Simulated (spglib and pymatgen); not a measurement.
# Tb₃Ga₈Rh₃: a form to analyse

Tb₃Ga₈Rh₃: orthorhombic, a = 4.2366 Å, b = 9.8946 Å, c = 12.3468 Å, α = 90.00°, β = 90.00°, γ = 90.00°.

### Question
Give the spacings of the planes (301) and (100) and the angle between them.

### Answer
d(301) = 1.403 Å, d(100) = 4.237 Å, angle between normals 6.5°; both lie in the zone [010].

### Question
Give the spacings of the planes (3 1 -1) and (203) and the angle between them.

### Answer
d(3 1 -1) = 1.389 Å, d(203) = 1.883 Å, angle between normals 34.6°; both lie in the zone [3 -11 -2].

### Question
Give the spacings of the planes (-2 3 1) and (1 1 -1) and the angle between them.

### Answer
d(-2 3 1) = 1.764 Å, d(1 1 -1) = 3.714 Å, angle between normals 124.9°; both lie in the zone [-4 -1 -5].

Coordinates from mp-1104593 of the Materials Project (computed, not measured). Worked out with spglib and pymatgen to 0.01 Å.
